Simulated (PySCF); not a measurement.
Gas-phase reaction: TiO2 + 2 Cl → TiOCl2 + O

Energies from PySCF, thermal terms from the rigid-rotor harmonic-oscillator model, ideal gas at 1 bar. The comparison is the NASA 1993 polynomial table, which mixes measured and estimated data. After a fit of one offset per element over all species, the range-separated, M06-2X, PBE0/def2-QZVP and CCSD(T)/def2-TZVPP enthalpies, where run, lie to one side of the table for TiOCl2 (-50 kJ/mol): a fault of the table's entry, another state or a shared error of the levels is possible; this was not checked at source. S°(298 K) at PBE0/def2-TZVP differs from the NASA 1993 table for TiOCl2 (+10 J/mol/K); whether the harmonic model or the table's entry is off was not settled. † marks an energy on the PBE0/def2-TZVP geometry and frequencies. CCSD(T) freezes the core. Open shells (unrestricted): Cl (multiplicity 2, electronic degeneracy 6), O (multiplicity 3, electronic degeneracy 9); the rest are closed-shell singlets. Spin-orbit splitting is ignored; it lowers the true energy and changes the entropy of Cl, O. B3LYP is the form with VWN-RPA correlation. For this reaction the table lies outside the span of B3LYP, CCSD(T), M06-2X, MP2, PBE0, r2SCAN, ωB97M-V, ωB97X-V in their largest bases here; which side is off was not settled. CCSD(T) isn't extrapolated to the basis-set limit; its ΔH°(298 K) is -295.4 kJ in def2-SVP and -302.7 kJ in def2-TZVPP. The harmonic model lacks anharmonicity and excited electronic states, which grow with temperature; levels with a mode under 35 cm⁻¹ are left out. Soft modes under 120 cm⁻¹ make the harmonic entropy rough for TiOCl2. The table's entry may be an old estimate for TiO2, TiOCl2 (not checked at source). Warning, large T1 diagnostic: TiO2, TiOCl2 (CCSD(T)/def2-SVP†).

ΔH° and ΔS° at 298 K: table -234 kJ, -108 J/K; B3LYP/def2-TZVP† -277 kJ, -102 J/K; BLYP/def2-TZVP† -235 kJ, -102 J/K; CCSD(T)/def2-SVP† -295 kJ, -102 J/K.

### Question
With the heat capacities included, give log10 K at 600, 800, 1000, 1400, 1800 K for each.

### Answer
```json
[
 {"T (K)": "600", "table": "14.7", "B3LYP/def2-TZVP†": "18.8", "BLYP/def2-TZVP†": "15.2", "CCSD(T)/def2-SVP†": "20.5"},
 {"T (K)": "800", "table": "9.7", "B3LYP/def2-TZVP†": "12.9", "BLYP/def2-TZVP†": "10.1", "CCSD(T)/def2-SVP†": "14.1"},
 {"T (K)": "1000", "table": "6.6", "B3LYP/def2-TZVP†": "9.3", "BLYP/def2-TZVP†": "7.1", "CCSD(T)/def2-SVP†": "10.3"},
 {"T (K)": "1400", "table": "3.2", "B3LYP/def2-TZVP†": "5.2", "BLYP/def2-TZVP†": "3.7", "CCSD(T)/def2-SVP†": "5.9"},
 {"T (K)": "1800", "table": "1.3", "B3LYP/def2-TZVP†": "3.0", "BLYP/def2-TZVP†": "1.8", "CCSD(T)/def2-SVP†": "3.5"}
]
```
Ten kJ in ΔG° is worth 0.87 decades in K at 600 K and 0.29 at 1800 K. Holding ΔH° and ΔS° at their 298 K values would give 1.1 (table), 2.7 (B3LYP/def2-TZVP†), 1.5 (BLYP/def2-TZVP†) at 1800 K.
